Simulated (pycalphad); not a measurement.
Computed with pycalphad from the COST 507 light-alloy database (1999), at 1 atm. No gas phase is included, though pure Mg would boil below 1650 K. These are 1990s assessments: newer ones move some temperatures and phases. Not assessed as a whole: an extrapolation from subsystems, which can miss ternary compounds. Diffusion is slow at the low end, where real alloys seldom reach equilibrium.

Question: How does the equilibrium phase assembly of Al-7.203Cr-0.4002Mg (wt.%) change on cooling from 1650 K to 370 K?

Answer: 
| T (K) | phases above | phases below |
|---|---|---|
| 1165.6 | liquid | AL11CR2 + liquid |
| 1038.0 | AL11CR2 + liquid | AL11CR2 + AL13CR2 + liquid |
| 1037.8 | AL11CR2 + AL13CR2 + liquid | AL13CR2 + liquid |
| 931.8 | AL13CR2 + liquid | AL13CR2 + fcc + liquid |
| 925.6 | AL13CR2 + fcc + liquid | AL13CR2 + fcc |
Changes were sought between steps of 40 K, so a narrower field can be missed.

Database names, with the compositions (at.%) that they take in these runs: AL11CR2: Al 85 Cr 15; AL13CR2: Al 87 Cr 13.
